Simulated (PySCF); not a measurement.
Gas-phase reaction: 2 H₃SiCCH + 3 C₂F₄ = 2 SiF₄ + 4 CF + 2 C₃H₄ (propyne)

Energies from PySCF, thermal terms from the rigid-rotor harmonic-oscillator model, ideal gas at 1 bar. † marks an energy on the PBE0/def2-TZVP geometry and frequencies; other levels use their own. Open shells (unrestricted): CF (multiplicity 2); the rest are closed-shell singlets. Spin-orbit splitting is ignored; it lowers the true energy and changes the entropy of CF. B3LYP is the form with VWN-RPA correlation.

```tsv
level	ΔH°(298 K), kJ
B3LYP/def2-TZVP†	?
HF/def2-TZVP†	-697
M06-2X/def2-TZVP†	?
PBE/def2-SVP	?
PBE/def2-TZVP†	-62
PBE0/def2-QZVP†	-167
ωB97M-V/def2-TZVP†	-238
ωB97X-V/def2-TZVP†	?
```

Problem. Complete the blanks.

Solution. 
- B3LYP/def2-TZVP†, ΔH°(298 K), kJ: -256
- M06-2X/def2-TZVP†, ΔH°(298 K), kJ: -266
- PBE/def2-SVP, ΔH°(298 K), kJ: 199
- ωB97X-V/def2-TZVP†, ΔH°(298 K), kJ: -222
